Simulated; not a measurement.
**The 2H-YI2 bilayer (2H stacking) between two gates**

Aim: screening and gap of the neutral 2H-YI2 bilayer (2H stacking) between oppositely charged gates.

Method: plane-wave DFT, PBEsol-D3(BJ), built-in PAW.

This is a report of a sequence of runs, with most program output left out.

## 1. The starting structure

The cell holds 6 atoms: 4 I and 2 Y. Cell: a = 4.233 Å, b = 4.233 Å, c = 54.355 Å, α = 90.0°, β = 90.0°, γ = 120.0°. Regions: layer 1: 2H-YI2, 3 atoms (2 I and 1 Y); layer 2: 2H-YI2, 3 atoms (2 I and 1 Y). Vacuum lies along c.

## 2. Relaxation

The starting cell is a guess, so the in-plane lattice and the atoms are relaxed first, with the slab cut off from its images along the normal.

input.yaml reads:

```yaml
crystal:
  lattice:
    - [4.23324, 0.0, 0.0]
    - [-2.11662, 3.6660933803, 0.0]
    - [0.0, 0.0, 54.3549120439]
  atoms:
    - { symbol: I, position: [0.3333333333, 0.6666666667, 0.3927887876] }
    - { symbol: "Y", position: [0.0, 0.0, 0.4312163727], spin: 1.0 }
    - { symbol: I, position: [0.3333333333, 0.6666666667, 0.4696439579] }
    - { symbol: I, position: [0.0, 0.0, 0.5303560421] }
    - { symbol: "Y", position: [0.3333333333, 0.6666666667, 0.5687836273], spin: 1.0 }
    - { symbol: I, position: [0.0, 0.0, 0.6072112124] }
  periodic: [true, true, false]
magnetization:
  spin_polarized: true
kpoints:
  mp_grid: { grid: [12, 12, 1] }
hamiltonian:
  xc: pbesol
  dispersion: d3bj
scf:
  occupations: { method: fermi_dirac, width: 0.05 }
  convergence: { dr2_threshold: 1.0e-09 }
relax:
  f_tol: 0.004
  max_steps: 90
  cell: {}
output:
  write_potential: true
  write_density: true
  volumetric_format: npy
```

On the command line:

```
> dft run input.yaml --threads 8 --pin off --max-ram 12288MiB --backend cpu --events-out ev --progress --plain --runs-dir out
```

Wall time 1.8 min (8 threads of Arm Neoverse V2, shared host); peak memory 3 GiB; 14 min of CPU time.

Relaxation path:

| step | energy less that of the first step (eV) | largest force component (eV/Å) | volume (Å³) |
| --- | --- | --- | --- |
| 1 | 0.0000 | 0.8235 | 843.56 |
| 2 | -0.6014 | 0.0922 | 791.92 |
| 3 | -0.7241 | 0.0917 | 740.90 |
| 4 | -0.7310 | 0.0417 | 738.66 |
| 5 | -0.7319 | 0.0169 | 737.92 |
| 6 | -0.7320 | 0.0003 | 737.81 |
| 7* | -0.7291 | 0.0004 | 737.81 |

Relaxation steps marked * repeat the geometry before them on a plane-wave basis chosen anew for their cell, so energy and pressure can jump there.

The run keeps the 12 symmetry operations that it works with, so distortions that break them were not tested.

| cell as run | before | after | change |
| --- | --- | --- | --- |
| a (Å) | 4.233 | 3.959 | -6.5 % |
| b (Å) | 4.233 | 3.959 | -6.5 % |

The atoms that moved most (Å, along periodic axes as changes of fractional coordinates times the final cell, across vacuum about the mean position):

| atom | dx | dy | dz | length |
| --- | --- | --- | --- | --- |
| I1 | 0.000 | 0.000 | 0.226 | 0.226 |
| I6 | 0.000 | 0.000 | -0.226 | 0.226 |
| Y2 | 0.000 | 0.000 | 0.144 | 0.144 |
| Y5 | 0.000 | 0.000 | -0.144 | 0.144 |
| I4 | 0.000 | 0.000 | -0.054 | 0.054 |
| I3 | 0.000 | 0.000 | 0.054 | 0.054 |

Final coordinates:

```xyz
6
Lattice="3.9590 0.0000 0.0000 -1.9795 3.4286 0.0000 0.0000 0.0000 54.3549" Properties=species:S:1:pos:R:3
I     0.0000    2.2857   21.5758
Y     0.0000    0.0000   23.5832
I     0.0000    2.2857   25.5819
I     0.0000    0.0000   28.7730
Y     0.0000    2.2857   30.7717
I     0.0000    0.0000   32.7791
```

This step gave:

```
energy at zero smearing : -37328.9494 eV
total moment            : 1.752 μB
site moments            : 0.01219, 0.3405, 0.01224, 0.01224, 0.3405, 0.01219 μB
```

Site moment by atom:

| atom | site moment (μB) |
| --- | --- |
| I1 | 0.012 |
| Y2 | 0.341 |
| I3 | 0.012 |
| I4 | 0.012 |
| Y5 | 0.341 |
| I6 | 0.012 |

The lattice constant a goes from 4.233 to 3.959 Å.

## 3. Gated layer, displacement field 0

The slab is cut off from its images along the normal. Two sheets of opposite charge stand for the gates, so the stack stays neutral in a displacement field; barriers ahead of the sheets keep electrons from leaking to them. The uncharged case sets the zero.

The cell differs from the one that the last finished run ended in (c 54.355 → 52.903 Å).

input.yaml reads:

```yaml
crystal:
  lattice:
    - [3.959027969, 0.0, 0.0]
    - [-1.9795139845, 3.4286187954, 0.0]
    - [0.0, 0.0, 52.9032791599]
  atoms:
    - { symbol: I, position: [0.3333333333, 0.6666666667, 0.3941154562], spin: 0.01 }
    - { symbol: "Y", position: [0.0, 0.0, 0.4320592448], spin: 0.34 }
    - { symbol: I, position: [0.3333333333, 0.6666666667, 0.4698397995], spin: 0.01 }
    - { symbol: I, position: [0.0, 0.0, 0.5301602005], spin: 0.01 }
    - { symbol: "Y", position: [0.3333333333, 0.6666666667, 0.5679407552], spin: 0.34 }
    - { symbol: I, position: [0.0, 0.0, 0.6058845438], spin: 0.01 }
  periodic: [true, true, false]
  symmetry: { detect: true }
magnetization:
  spin_polarized: true
kpoints:
  mp_grid: { grid: [24, 24, 1] }
  band_path:
    path: [[0, 0, 0], [0.5, 0, 0], [0.33333333, 0.33333333, 0], [0, 0, 0]]
    npoints: 16
hamiltonian:
  xc: pbesol
  dispersion: d3bj
scf:
  occupations: { method: fermi_dirac, width: 0.02585 }
  convergence: { dr2_threshold: 1.0e-10 }
output:
  forces: true
  eigenvalues: true
  dos: { projected: true, e_range: [-3, 3], de: 0.01 }
  write_potential: true
  write_density: true
  volumetric_format: npy
  elf: true
external_charges:
  - { charge: 0, barrier: 10, axis: 3, height: 34.553, sigma: 0.25 }
  - { charge: 0, barrier: 10, axis: 3, height: 18.35, sigma: 0.25 }
```

It took 3 min on 8 threads; peak memory 4 GiB.

Numbers from this step:

| Property | Result |
| --- | --- |
| energy at zero smearing | -37328.8144 eV |
| total moment | 1.793 μB |
| site moments | 0.01288, 0.3491, 0.01229, 0.01229, 0.3491, 0.01288 μB |
| potential beyond the upper barrier and gate, less the barrier, from the Fermi level | 3.396 eV |

Running mean over a fixed 2.8 Å (it still follows the layers) of the planar mean; beyond a gate it holds the 10 eV model barrier. The electron's electrostatic potential energy less the Fermi level by z:

| z (Å) | electron's electrostatic potential energy less the Fermi level (eV) |
| --- | --- |
| 4 | 13.4 |
| 6 | 13.4 |
| 8 | 13.4 |
| 10 | 13.4 |
| 12 | 13.4 |
| 14 | 13.4 |
| 16 | 13.4 |
| 18 | 9.59 |
| 20 | -0.273 |
| 22 | -6.23 |
| 24 | -5.68 |
| 26 | -0.396 |
| 28 | -2.46 |
| 30 | -6.50 |
| 32 | -2.73 |
| 34 | 5.34 |
| 36 | 13.1 |
| 38 | 13.4 |
| 40 | 13.4 |
| 42 | 13.4 |
| 44 | 13.4 |
| 46 | 13.4 |
| 48 | 13.4 |

The density of states has structure finer than the step of the table below, so its rows give means over 0.1 eV, whole bins alone (the curve runs from -3 to 1.74 eV). Peaks (eV: height): total -0.40: 4.60, -0.13: 3.63, 0.47: 4.76, 0.55: 6.00, 1.23: 2.12, 1.44: 4.57, 1.69: 4.34; up -0.47: 3.89, -0.40: 4.60, -0.13: 3.63, 1.23: 2.12, 1.44: 4.57, 1.56: 2.93; down 0.38: 3.94, 0.47: 4.76, 0.55: 6.00, 1.69: 2.02.

Table of density of states by energy, zero at the Fermi level; means over each step; values in states/eV a cell:

| energy (eV) | total | up | down |
| --- | --- | --- | --- |
| -2.9 | 5.47 | 2.21 | 3.26 |
| -2.8 | 3.10 | 0.999 | 2.10 |
| -2.7 | 1.71 | 0.711 | 0.994 |
| -2.6 | 0.756 | 0.228 | 0.528 |
| -2.5 | 0.0303 | 0 | 0.0303 |
| -2.4 | 0 | 0 | 0 |
| -2.3 | 0 | 0 | 0 |
| -2.2 | 0 | 0 | 0 |
| -2.1 | 0 | 0 | 0 |
| -2.0 | 0 | 0 | 0 |
| -1.9 | 0 | 0 | 0 |
| -1.8 | 0 | 0 | 0 |
| -1.7 | 0 | 0 | 0 |
| -1.6 | 0 | 0 | 0 |
| -1.5 | 0 | 0 | 0 |
| -1.4 | 0 | 0 | 0 |
| -1.3 | 0 | 0 | 0 |
| -1.2 | 0 | 0 | 0 |
| -1.1 | 0 | 0 | 0 |
| -1.0 | 0 | 0 | 0 |
| -0.9 | 0.750 | 0.750 | 0 |
| -0.8 | 1.02 | 1.02 | 0 |
| -0.7 | 2.03 | 2.03 | 0 |
| -0.6 | 2.27 | 2.27 | 0 |
| -0.5 | 3.03 | 3.03 | 0 |
| -0.4 | 3.48 | 3.48 | 0 |
| -0.3 | 2.37 | 2.37 | 0 |
| -0.2 | 1.99 | 1.99 | 0 |
| -0.1 | 2.08 | 1.57 | 0.512 |
| 0.0 | 1.71 | 0.767 | 0.942 |
| 0.1 | 2.21 | 0.515 | 1.70 |
| 0.2 | 2.23 | 0.0843 | 2.15 |
| 0.3 | 2.50 | 0 | 2.50 |
| 0.4 | 3.29 | 0 | 3.29 |
| 0.5 | 4.17 | 0 | 4.17 |
| 0.6 | 2.11 | 0 | 2.11 |
| 0.7 | 1.06 | 0 | 1.06 |
| 0.8 | 0.634 | 0 | 0.634 |
| 0.9 | 0.516 | 0 | 0.516 |
| 1.0 | 0.275 | 0 | 0.275 |
| 1.1 | 0.384 | 0.262 | 0.122 |
| 1.2 | 1.50 | 1.50 | 0 |
| 1.3 | 1.18 | 1.18 | 0 |
| 1.4 | 1.64 | 1.64 | 0 |
| 1.5 | 2.69 | 2.64 | 0.0512 |
| 1.6 | 3.58 | 2.54 | 1.03 |

Projected DOS per atom over height of the atomic layer and energy from the Fermi level. Layers: I Y I I Y I from below.

Ten even steps from '0' (0.00 states/eV) to '9' (1.32 states/eV), each cell a mean:
```
191191
050050
030030
010010
020020
090090
090090
060060
060060
080080
080080
040040
010010
000000
000000
000000
000000
000000
000000
000000
202202
928829
```
Columns: height of the atomic layer (Å) from 20.9 to 32.1 (not evenly spaced); rows upwards: energy from the Fermi level (eV) from -2.98 to 1.72.

Projected DOS per atom, spin up over height of the atomic layer and energy from the Fermi level. Layers: I Y I I Y I from below.

Values in states/eV, 22 rows by 6 columns, each cell a mean:
```
0.11 0.91 0.10 0.10 0.91 0.11
0.11 0.75 0.10 0.10 0.75 0.11
0.06 0.42 0.06 0.06 0.42 0.06
0.00 0.00 0.00 0.00 0.00 0.00
0.00 0.00 0.00 0.00 0.00 0.00
0.00 0.00 0.00 0.00 0.00 0.00
0.00 0.00 0.00 0.00 0.00 0.00
0.01 0.15 0.02 0.02 0.15 0.01
0.05 0.60 0.05 0.05 0.60 0.05
0.07 1.10 0.07 0.07 1.10 0.07
0.07 1.17 0.07 0.07 1.17 0.07
0.04 0.65 0.04 0.04 0.65 0.04
0.01 0.15 0.01 0.01 0.15 0.01
0.00 0.00 0.00 0.00 0.00 0.00
0.00 0.00 0.00 0.00 0.00 0.00
0.00 0.00 0.00 0.00 0.00 0.00
0.00 0.00 0.00 0.00 0.00 0.00
0.00 0.00 0.00 0.00 0.00 0.00
0.00 0.00 0.00 0.00 0.00 0.00
0.00 0.00 0.00 0.00 0.00 0.00
0.14 0.04 0.12 0.12 0.04 0.14
0.51 0.16 0.40 0.40 0.16 0.51
```
Columns: height of the atomic layer (Å) from 20.9 to 32.1 (not evenly spaced); rows upwards: energy from the Fermi level (eV) from -2.98 to 1.72.

Projected DOS per atom, spin down over height of the atomic layer and energy from the Fermi level. Layers: I Y I I Y I from below.

Ten even steps from '0' (0.00 states/eV) to '9' (1.28 states/eV), each cell a mean:
```
030030
000000
000000
010010
020020
090090
090090
050050
010010
000000
000000
000000
000000
000000
000000
000000
000000
000000
000000
000000
101101
515515
```
Columns: height of the atomic layer (Å) from 20.9 to 32.1 (not evenly spaced); rows upwards: energy from the Fermi level (eV) from -2.98 to 1.72.

Deep bands are left out, so band numbers here count from the lowest band kept and differ from the log's. The electronic bands at the labelled points (eV, zero at the Fermi level; # counts the bands kept):

| point | up #13 | up #14 | up #15 | up #16 | down #13 | down #14 | down #15 | down #16 |
| --- | --- | --- | --- | --- | --- | --- | --- | --- |
| Γ | -0.13 | 0.18 | 1.45 | 1.45 | 0.50 | 0.69 | 1.95 | 1.95 |
| halfway | -0.54 | -0.41 | 1.35 | 1.65 | 0.25 | 0.39 | 1.79 | 2.05 |
| M | -0.94 | -0.76 | 2.08 | 2.13 | -0.11 | 0.08 | 2.33 | 2.41 |
| halfway | -0.47 | -0.30 | 2.19 | 2.30 | 0.40 | 0.57 | 2.40 | 2.79 |
| K | 0.03 | 0.17 | 1.92 | 1.97 | 0.99 | 1.12 | 2.12 | 2.58 |
| halfway | -0.45 | -0.36 | 1.16 | 1.52 | 0.38 | 0.48 | 1.58 | 1.93 |
| Γ | -0.13 | 0.18 | 1.45 | 1.45 | 0.50 | 0.69 | 1.95 | 1.95 |

Force by atom:

| atom | x (eV/Å) | y (eV/Å) | z (eV/Å) | size |
| --- | --- | --- | --- | --- |
| I1 | 0.000 | 0.000 | 0.193 | 0.193 |
| Y2 | 0.000 | 0.000 | 0.012 | 0.012 |
| I3 | 0.000 | 0.000 | 0.003 | 0.003 |
| I4 | 0.000 | 0.000 | -0.003 | 0.003 |
| Y5 | 0.000 | 0.000 | -0.012 | 0.012 |
| I6 | 0.000 | 0.000 | -0.193 | 0.193 |

Spin density in the ca plane at fractional y = 0.667, with atoms of I and Y within 0.2 Å of it.

Ten even steps from '0' (-0.005 e/Å³) to '9' (0.083 e/Å³), each cell a mean:
```
00000000000000000000011356421000000000000013
00000000000000000000011367521100000000000013
00000000000000000000011356421000000000000013
00000000000000000000001234311000000000000112
00000000000000000000000122110000000000011112
00000000000000000000000001000000000000112344
00000000000000000100000000000000010000112479
00000000000000000000000011000000000000112244
00000000000000000000000122110000000000011112
00000000000000000000001244311000000000000112
```
Columns run along c (16.0 Å, from fractional 0.26 to 0.56 of the cell), rows up along a (4.0 Å). Atoms in or near the plane, at fractional coordinates: I at (0.39, 0.33), I at (0.47, 0.33).

Electrostatic potential energy in the ca plane at fractional y = 0.667, with atoms of I and Y within 0.2 Å of it. With pseudopotentials it is smooth inside the atoms' cores, unlike the true potential.

Ten even steps from '0' (-24 eV) to '9' (10 eV), each cell a mean:
```
99999999999997776666665543456666667665444566
99999999999997777666665433456666677665434566
99999999999997776666665544456666666666545565
99999999999997766543455555555434566666655554
99999999999997765300014566653000146666666531
99999999999997664026502566640265025677666410
99999999999997664059811566640499115677666410
99999999999997764015402566640154025677666520
99999999999997766310024555553100256666666541
99999999999997766654455555555544566666555554
```
Columns run along c (16.0 Å, from fractional 0.26 to 0.56 of the cell; values clipped at the 3rd and 97th percentile), rows up along a (4.0 Å). Atoms in or near the plane, at fractional coordinates: I at (0.39, 0.33), I at (0.47, 0.33).

ELF in the ca plane at fractional y = 0.667, with atoms of I and Y within 0.2 Å of it. It is the smooth field of the valence electrons, not physical close to the nuclei.

Ten even steps from '0' (0.00) to '9' (0.85), each cell a mean:
```
00000000000000001234431122112344310157888753
00000000000000000001110133200111000168888864
00000000000000012345541112112455410147888752
00000000000000257888886211137888862025777521
00000000000002579876678521378767886101343116
00000000000002689753367631476433688300011159
00000000000003699743257631476333588300000169
00000000000002689853467621477534787200111149
00000000000001479877778511268777885102444215
00000000000000246888885211136888851025777621
```
Columns run along c (16.0 Å, from fractional 0.26 to 0.56 of the cell), rows up along a (4.0 Å). Atoms in or near the plane, at fractional coordinates: I at (0.39, 0.33), I at (0.47, 0.33).

There is no gap.

## 4. Gated layer, displacement field 0.543 V/nm

input.yaml, as its differences from that of step 3:

```diff
@@ -30,3 +30,2 @@
   eigenvalues: true
-  dos: { projected: true, e_range: [-3, 3], de: 0.01 }
   write_potential: true
@@ -34,5 +33,6 @@
   volumetric_format: npy
-  elf: true
 external_charges:
   - { charge: 0, barrier: 10, axis: 3, height: 34.553, sigma: 0.25 }
+  - { charge: -0.004072, axis: 3, height: 36.053, sigma: 0.33 }
   - { charge: 0, barrier: 10, axis: 3, height: 18.35, sigma: 0.25 }
+  - { charge: 0.004072, axis: 3, height: 16.85, sigma: 0.33 }
```

The job ended after 3 min (8 threads; peak memory 4 GiB).

Numbers from this step:

- energy at zero smearing: -37328.8137 eV
- site moments: 0.01296, 0.3485, 0.01235, 0.01222, 0.3496, 0.01281 μB
- potential beyond the upper barrier and gate, less the barrier, from the Fermi level: 3.566 eV

Deep bands are left out, so band numbers here count from the lowest band kept and differ from the log's. Electronic bands along the path, in eV, zero at the Fermi level; # counts the bands kept:

| point | up #13 | up #14 | up #15 | up #16 | down #13 | down #14 | down #15 | down #16 |
| --- | --- | --- | --- | --- | --- | --- | --- | --- |
| Γ | -0.13 | 0.18 | 1.45 | 1.45 | 0.50 | 0.69 | 1.95 | 1.95 |
| halfway | -0.54 | -0.41 | 1.35 | 1.65 | 0.25 | 0.39 | 1.79 | 2.05 |
| M | -0.94 | -0.76 | 2.08 | 2.13 | -0.11 | 0.08 | 2.33 | 2.41 |
| halfway | -0.47 | -0.30 | 2.19 | 2.30 | 0.40 | 0.57 | 2.40 | 2.79 |
| K | 0.03 | 0.17 | 1.92 | 1.97 | 0.99 | 1.12 | 2.12 | 2.57 |
| halfway | -0.45 | -0.36 | 1.16 | 1.52 | 0.38 | 0.48 | 1.58 | 1.93 |
| Γ | -0.13 | 0.18 | 1.45 | 1.45 | 0.50 | 0.69 | 1.95 | 1.95 |

Force by atom:

| atom | x (eV/Å) | y (eV/Å) | z (eV/Å) | size |
| --- | --- | --- | --- | --- |
| I1 | 0.000 | 0.000 | 0.190 | 0.190 |
| Y2 | 0.000 | 0.000 | 0.019 | 0.019 |
| I3 | 0.000 | 0.000 | 0.002 | 0.002 |
| I4 | 0.000 | 0.000 | -0.005 | 0.005 |
| Y5 | 0.000 | 0.000 | -0.005 | 0.005 |
| I6 | 0.000 | 0.000 | -0.196 | 0.196 |

There is no gap.

Of the bands kept, 3 cross the Fermi level on this path, both spins counted.

## 5. Gated layer, displacement field 1.09 V/nm

input.yaml, as its differences from that of step 4:

```diff
@@ -35,4 +35,4 @@
   - { charge: 0, barrier: 10, axis: 3, height: 34.553, sigma: 0.25 }
-  - { charge: -0.004072, axis: 3, height: 36.053, sigma: 0.33 }
+  - { charge: -0.008144, axis: 3, height: 36.053, sigma: 0.33 }
   - { charge: 0, barrier: 10, axis: 3, height: 18.35, sigma: 0.25 }
-  - { charge: 0.004072, axis: 3, height: 16.85, sigma: 0.33 }
+  - { charge: 0.008144, axis: 3, height: 16.85, sigma: 0.33 }
```

It took 3.2 min on 8 threads; peak memory 4 GiB; 25 min of CPU time.

Deep bands are left out, so band numbers here count from the lowest band kept and differ from the log's. The electronic bands at the labelled points (eV, zero at the Fermi level; # counts the bands kept):

| point | up #13 | up #14 | up #15 | up #16 | down #13 | down #14 | down #15 | down #16 |
| --- | --- | --- | --- | --- | --- | --- | --- | --- |
| Γ | -0.13 | 0.18 | 1.45 | 1.45 | 0.50 | 0.69 | 1.95 | 1.95 |
| halfway | -0.54 | -0.40 | 1.35 | 1.65 | 0.25 | 0.39 | 1.79 | 2.05 |
| M | -0.94 | -0.76 | 2.08 | 2.13 | -0.11 | 0.08 | 2.33 | 2.41 |
| halfway | -0.47 | -0.30 | 2.19 | 2.30 | 0.40 | 0.57 | 2.40 | 2.78 |
| K | 0.03 | 0.17 | 1.92 | 1.97 | 0.99 | 1.12 | 2.12 | 2.57 |
| halfway | -0.45 | -0.36 | 1.16 | 1.52 | 0.38 | 0.48 | 1.58 | 1.93 |
| Γ | -0.13 | 0.18 | 1.45 | 1.45 | 0.50 | 0.69 | 1.95 | 1.95 |

There is no gap.

Of the bands kept, 3 cross the Fermi level on this path, both spins counted.

## 6. Gated layer, displacement field 2.17 V/nm

input.yaml, as its differences from that of step 5:

```diff
@@ -30,2 +30,3 @@
   eigenvalues: true
+  dos: { projected: true, e_range: [-3, 3], de: 0.01 }
   write_potential: true
@@ -33,6 +34,7 @@
   volumetric_format: npy
+  elf: true
 external_charges:
   - { charge: 0, barrier: 10, axis: 3, height: 34.553, sigma: 0.25 }
-  - { charge: -0.008144, axis: 3, height: 36.053, sigma: 0.33 }
+  - { charge: -0.016289, axis: 3, height: 36.053, sigma: 0.33 }
   - { charge: 0, barrier: 10, axis: 3, height: 18.35, sigma: 0.25 }
-  - { charge: 0.008144, axis: 3, height: 16.85, sigma: 0.33 }
+  - { charge: 0.016289, axis: 3, height: 16.85, sigma: 0.33 }
```

Elapsed: 3.4 min, on 8 threads; peak memory 4 GiB.

The density of states has structure finer than the step of the table below, so its rows give means over 0.1 eV, whole bins alone (the curve runs from -3 to 1.75 eV). Peaks (eV: height): total -0.40: 4.07, -0.13: 3.51, 0.38: 4.01, 0.47: 4.51, 0.55: 5.40, 1.44: 5.55, 1.69: 4.40; up -0.40: 4.07, -0.13: 3.51, 1.23: 2.13, 1.44: 5.55; down 0.38: 4.01, 0.47: 4.51, 0.55: 5.40, 1.69: 2.06.

The density of states by energy, zero at the Fermi level; means over each step; values in states/eV a cell:

| energy (eV) | total | up | down |
| --- | --- | --- | --- |
| -2.9 | 5.50 | 2.24 | 3.26 |
| -2.8 | 3.15 | 1.03 | 2.12 |
| -2.7 | 1.74 | 0.701 | 1.04 |
| -2.6 | 0.827 | 0.295 | 0.531 |
| -2.5 | 0.0484 | 0 | 0.0484 |
| -2.4 | 0 | 0 | 0 |
| -2.3 | 0 | 0 | 0 |
| -2.2 | 0 | 0 | 0 |
| -2.1 | 0 | 0 | 0 |
| -2.0 | 0 | 0 | 0 |
| -1.9 | 0 | 0 | 0 |
| -1.8 | 0 | 0 | 0 |
| -1.7 | 0 | 0 | 0 |
| -1.6 | 0 | 0 | 0 |
| -1.5 | 0 | 0 | 0 |
| -1.4 | 0 | 0 | 0 |
| -1.3 | 0 | 0 | 0 |
| -1.2 | 0 | 0 | 0 |
| -1.1 | 0 | 0 | 0 |
| -1.0 | 0 | 0 | 0 |
| -0.9 | 0.744 | 0.744 | 0 |
| -0.8 | 1.01 | 1.01 | 0 |
| -0.7 | 2.02 | 2.02 | 0 |
| -0.6 | 2.27 | 2.27 | 0 |
| -0.5 | 3.02 | 3.02 | 0 |
| -0.4 | 3.41 | 3.41 | 0 |
| -0.3 | 2.39 | 2.39 | 0 |
| -0.2 | 2.00 | 2.00 | 0 |
| -0.1 | 2.09 | 1.55 | 0.537 |
| 0.0 | 1.72 | 0.775 | 0.945 |
| 0.1 | 2.20 | 0.523 | 1.68 |
| 0.2 | 2.25 | 0.0955 | 2.16 |
| 0.3 | 2.51 | 0 | 2.51 |
| 0.4 | 3.29 | 0 | 3.29 |
| 0.5 | 4.15 | 0 | 4.15 |
| 0.6 | 1.98 | 0 | 1.98 |
| 0.7 | 1.13 | 0 | 1.13 |
| 0.8 | 0.634 | 0 | 0.634 |
| 0.9 | 0.517 | 0 | 0.517 |
| 1.0 | 0.271 | 0 | 0.271 |
| 1.1 | 0.387 | 0.263 | 0.124 |
| 1.2 | 1.50 | 1.50 | 0 |
| 1.3 | 1.19 | 1.19 | 0 |
| 1.4 | 1.85 | 1.85 | 0 |
| 1.5 | 2.74 | 2.69 | 0.0497 |
| 1.6 | 3.58 | 2.55 | 1.04 |
| 1.7 | 3.75 | 2.31 | 1.44 |

There is no gap.

(Part 1 of 2 ends here.)

[Logs are printed without paths, hosts, clocks, repeated set-up lines and the standing remarks that a program may print on its own settings, such as how far it seeks lower states.]

[Hosts, paths, dates, database ids (printed as entryN), source tags and the programs' standing remarks are cut or masked in the printed files.]

[Maps of the electrostatic potential energy from the program leave out the sawtooth potential of an applied field or a dipole correction, so their vacuum need not be flat; planar profiles and work functions include it.]

[The density of states shown here was stored with 400 of the rows of the run's finer table, so its peaks can read low, often by over a quarter, or be missed, and its means over a window can be off by a tenth or more.]
